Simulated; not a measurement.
Subject: the energy of configuration A over configuration B. The value is E(A) − E(B).

Cell A: a slab of composition MoWSe4, 6 atoms, hexagonal cell of 3.30 Å (9.4 Å²), symmetry P3m1 within 0.02 Å, 10.3 Å thick under 16 Å of vacuum, in-plane vectors held at the given values, so it may be strained; planes from bottom to top: Se | Mo | Se × 2 | W | Se, in two parts with no bond between them, 3.7 Å apart at the widest; a model cell; spin state with PBE: run without spin, k-point mesh 10×10×1.
```xyz
6
Lattice="3.3000 0.0000 0.0000 -1.6500 2.8579 0.0000 0.0000 0.0000 26.4500" Properties=species:S:1:pos:R:3 pbc="T T T"
Mo     0.0000     0.0000     9.7207
Se     1.6500     0.9526    11.3880
Se     1.6500     0.9526     8.0524
W      0.0000     0.0000    16.7193
Se     1.6500     0.9526    18.3981
Se     1.6500     0.9526    15.0414
```

Cell B: a slab of composition MoWSe4, 6 atoms, hexagonal cell of 3.30 Å (9.4 Å²), symmetry P3m1 within 0.02 Å, 9.7 Å thick under 16 Å of vacuum, in-plane vectors held at the given values, so it may be strained; planes from bottom to top: Se | Mo | Se × 2 | W | Se, in two parts with no bond between them, 3.0 Å apart at the widest; a model cell; spin state with PBE: run without spin, k-point mesh 10×10×1.
```
CELL_PARAMETERS angstrom
      3.30000     0.00000     0.00000
     -1.65000     2.85788     0.00000
      0.00000     0.00000    25.85000
ATOMIC_POSITIONS crystal
  Mo 0.00000 0.00000 0.37675
  Se 0.66667 0.33333 0.44123
  Se 0.66667 0.33333 0.31224
  W  0.33333 0.66667 0.62283
  Se 0.00000 0.00000 0.68780
  Se 0.00000 0.00000 0.55799
```

Computed with an electronic-structure code (plane waves, PAW), the program's default PAW set, cutoff 420 eV, 500 eV for r2SCAN. The structures are at rest with PBE+D3(BJ), within the held lattices; other levels are single points on them. HSE06 runs on coarser k-point meshes, mended by the PBE difference between the two meshes. Neutral cells; Fermi-Dirac smearing of at most 0.05 eV in the solids, energies taken to zero width. The lattices are those relaxed with PBE+D3(BJ) or held as stated, so at other levels the solids can be strained, which adds to the spread. A dispersion term (D3(BJ), or D4 for r2SCAN) was computed beside these levels and is taken off wherever the name lacks it. No zero-point or thermal terms. No structure search was made; lower ones may exist. Spin-orbit coupling is left out. No Hubbard U is applied. Values are for these cell sizes. Cell A has symmetry P3m1 within 0.02 Å and got no random move, so less symmetric positions, which may lie lower, weren't tried. Cell B has symmetry P3m1 within 0.02 Å and got no random move, so less symmetric positions, which may lie lower, weren't tried.

### Question
Predict the value from PBE.

### Answer
-0.02 eV for A less B, too close to call.

### Question
How does the value move with the functional?

### Answer
```tsv
Functional	value (eV)	less PBE
PBE+D3(BJ)	0.11	0.13
r2SCAN	0.01	0.03
r2SCAN+D4	0.06	0.08
HSE06	-0.01	0.01
```

The levels shown span 0.13 eV, from PBE (-0.02) to PBE+D3(BJ) (0.11).

The program is a first-principles code.
